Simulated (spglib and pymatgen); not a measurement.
Space group R-3, hexagonal axes (No. 148); a = 9.6042 Å, b = 9.6042 Å, c = 12.1201 Å, α = 90.00°, β = 90.00°, γ = 120.00°

```json
[
 {"atom": "Eu", "site": "3a", "symmetry": "-3.", "x": "0.0000", "y": "0.0000", "z": "0.0000"},
 {"atom": "Mo", "site": "18f", "symmetry": "1", "x": "0.0164", "y": "0.1693", "z": "0.4073"},
 {"atom": "Se", "site": "6c", "symmetry": "3.", "x": "0.0000", "y": "0.0000", "z": "0.2427"},
 {"atom": "Se", "site": "18f", "symmetry": "1", "x": "0.3725", "y": "0.3725", "z": "0.7500"}
]
```

List all atoms of the conventional cell.

45 atoms, in fractional coordinates:

| atom | x | y | z |
|---|---|---|---|
| Eu | 0.0000 | 0.0000 | 0.0000 |
| Eu | 0.3333 | 0.6667 | 0.6667 |
| Eu | 0.6667 | 0.3333 | 0.3333 |
| Mo | 0.0164 | 0.1693 | 0.4073 |
| Mo | 0.1529 | 0.9836 | 0.4073 |
| Mo | 0.1640 | 0.5138 | 0.0740 |
| Mo | 0.1693 | 0.1529 | 0.5927 |
| Mo | 0.1804 | 0.6831 | 0.2594 |
| Mo | 0.3169 | 0.4974 | 0.2594 |
| Mo | 0.3497 | 0.8360 | 0.0740 |
| Mo | 0.4862 | 0.6503 | 0.0740 |
| Mo | 0.4974 | 0.1804 | 0.7406 |
| Mo | 0.5026 | 0.8196 | 0.2594 |
| Mo | 0.5138 | 0.3497 | 0.9260 |
| Mo | 0.6503 | 0.1640 | 0.9260 |
| Mo | 0.6831 | 0.5026 | 0.7406 |
| Mo | 0.8196 | 0.3169 | 0.7406 |
| Mo | 0.8307 | 0.8471 | 0.4073 |
| Mo | 0.8360 | 0.4862 | 0.9260 |
| Mo | 0.8471 | 0.0164 | 0.5927 |
| Mo | 0.9836 | 0.8307 | 0.5927 |
| Se | 0.0000 | 0.0000 | 0.2427 |
| Se | 0.0000 | 0.0000 | 0.7573 |
| Se | 0.3333 | 0.6667 | 0.4240 |
| Se | 0.3333 | 0.6667 | 0.9094 |
| Se | 0.6667 | 0.3333 | 0.0906 |
| Se | 0.6667 | 0.3333 | 0.5760 |
| Se | 0.0000 | 0.3725 | 0.2500 |
| Se | 0.0000 | 0.6275 | 0.7500 |
| Se | 0.0392 | 0.3333 | 0.5833 |
| Se | 0.0392 | 0.7058 | 0.0833 |
| Se | 0.2942 | 0.3333 | 0.0833 |
| Se | 0.2942 | 0.9608 | 0.5833 |
| Se | 0.3333 | 0.0392 | 0.9167 |
| Se | 0.3333 | 0.2942 | 0.4167 |
| Se | 0.3725 | 0.0000 | 0.2500 |
| Se | 0.3725 | 0.3725 | 0.7500 |
| Se | 0.6275 | 0.0000 | 0.7500 |
| Se | 0.6275 | 0.6275 | 0.2500 |
| Se | 0.6667 | 0.7058 | 0.5833 |
| Se | 0.6667 | 0.9608 | 0.0833 |
| Se | 0.7058 | 0.0392 | 0.4167 |
| Se | 0.7058 | 0.6667 | 0.9167 |
| Se | 0.9608 | 0.2942 | 0.9167 |
| Se | 0.9608 | 0.6667 | 0.4167 |

The structure is the DFT-relaxed one (GGA, GGA+U or r2SCAN) of Materials Project entry mp-1104114. Analysis: spglib and pymatgen, 0.01 Å.
